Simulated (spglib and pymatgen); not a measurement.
```cif
data_H18Tm6
_chemical_formula_sum 'Tm6 H18'
_space_group_name_H-M_alt 'P-3c1'
_space_group_IT_number 165
_space_group_name_Hall '-P 3 2"c'
_cell_length_a 6.17225
_cell_length_b 6.17225
_cell_length_c 6.45024
_cell_angle_alpha 90.000
_cell_angle_beta 90.000
_cell_angle_gamma 120.000
loop_
_atom_site_label
_atom_site_type_symbol
_atom_site_symmetry_multiplicity
_atom_site_Wyckoff_symbol
_atom_site_fract_x
_atom_site_fract_y
_atom_site_fract_z
_atom_site_occupancy
Tm1 Tm 6 f 0.33741 0.33741 0.75000 1
H1 H 12 g 0.35285 0.32028 0.09001 1
H2 H 2 a 0.00000 0.00000 0.25000 1
H3 H 4 d 0.33333 0.66667 0.18790 1
```

Problem. Decompose the zone-centre vibrations into irreducible representations and say which are IR or Raman active.

Solution. Point group -3m, 24 atoms in the primitive cell, 72 modes. Γ = 5A1g + 7A2g + 12Eg + 5A1u + 7A2u + 12Eu. Acoustic: A2u + Eu. IR active: 6A2u + 11Eu. Raman active: 5A1g + 12Eg. Silent: 7A2g + 5A1u. (Labels as in phonopy's character tables, standard setting.)

Problem. State what symmetry allows for the dielectric, piezoelectric and elastic tensors.

Solution. 
* **Point group**: -3m
* **Centre of inversion**: yes
* **Chiral (Sohncke) group**: no
* **Spontaneous polarisation**: forbidden
* **Dielectric tensor**: 2 independent; non-zero ε11, ε22, ε33
* **Piezoelectric tensor**: all zero
* **Elastic tensor**: 6 independent; non-zero C11, C12, C13, C14, C22, C23, C24, C33, C44, C55, C56, C66

(Cartesian frame: a along x, b in the xy plane; Voigt indices.)

The structure is the DFT-relaxed one (GGA, GGA+U or r2SCAN) of Materials Project entry mp-1191179. Worked out with spglib and pymatgen to 0.01 Å.
